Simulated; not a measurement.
DFT, PBE, plane waves, its soft PAW files of 3 December: CsI, supercell, atoms displaced (from the phase in space group 225, mp-614603) (I8Cs8), 16 atoms. Basis and mesh were picked for this test and aren't claimed converged.

```json
{
  "cell": "11.05, 11.05, 11.05 Å; 60, 60, 60°",
  "distance_to_the_nearest_atom": "3.79 to 3.88 Å",
  "task": "single point",
  "k mesh": "2×2×2",
  "hamiltonian.xc": "pbe",
  "kind_of_files": "paw",
  "scf.occupations.method": "fermi_dirac",
  "scf.occupations.width": "0.05 eV",
  "output.forces": "true",
  "binding of workers (--pin)": "off",
  "k-point pools (--kpoint-pools)": "1",
  "memory maximum (--max-ram)": "8GiB",
  "accuracy": "medium (default)",
  "basis.precision": "auto (default)",
  "basis.xc_grid": "2 (default)",
  "scf.eigensolver.kind": "auto (default)",
  "scf.convergence.dr2_threshold": "9.52818e-07 (default)",
  "scf.lower_state_search": "light (default)",
  "k-points after symmetry": "8",
  "bands_at_the_start": "120",
  "electrons": "208",
  "plane waves at Γ": "18643",
  "cutoff (eV)": "420",
  "FFT grid": "75×75×75",
  "symmetry_operations": "1"
}
```

Settings of this run: scf.mixing.algorithm = anderson, scf.mixing.preconditioner = auto, scf.mixing.ndim = 1, scf.algorithm = auto; 4 threads.

```tsv
iteration	dr2 (eV)	Hψ
1	2.27e1	4630
2	2.46e0	2125
3	5.83e-1	1170
4	2.01e-1	1520
5	8.57e-2	1191
6	3.86e-2	924
7	1.79e-2	880
8	8.38e-3	880
9	3.97e-3	880
10	1.89e-3	884
11	9.03e-4	933
12	4.36e-4	1007
13	2.14e-4	1011
14	1.05e-4	1011
15	5.24e-5	996
16	2.60e-5	1068
17	1.31e-5	1026
18	6.58e-6	1026
19	3.32e-6	1026
20	1.68e-6	1026
21	8.44e-7	2376
```

It converged after 21 SCF iterations.

Task: Which change of one setting makes this cycle converge in far fewer steps?

Result: One answer among several that fit: scf.mixing.ndim = not set (10 SCF iterations) or scf.mixing.ndim = 4 (10 SCF iterations) or scf.mixing.ndim = 16 (10 SCF iterations), all else kept. With more settings changed, the fewest of all runs of this system: scf.mixing.algorithm = auto (default), scf.mixing.ndim = not set, scf.algorithm = direct_min (7). In that run the program took: scf.eigensolver.kind band_cg, --slots 4. The first change moves the result by: energy under 0.001 meV/atom, forces (largest component) 0.014 meV/Å. Counts are of single runs.

Keys are those of the program.
